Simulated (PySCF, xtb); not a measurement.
C2H4F2Si, SMILES F/C=C\[SiH2]F.

GFN2-xTB (xtb 6.7.1) at its own geometry gives an orbital gap of 4.61 eV and a dipole moment of 1.16 D.

Geometry: TPSSh-D3(BJ)/def2-SVP. The structure was generated by enumeration; whether it is a known compound was not checked. Other conformers were not sampled.

Q: What does ωB97X/def2-TZVP in PySCF give? (An estimate is asked for; the answer gives what the named calculation found.)

A: gap 11.87 eV (levels -10.40 and 1.47 eV), dipole 1.87 D.
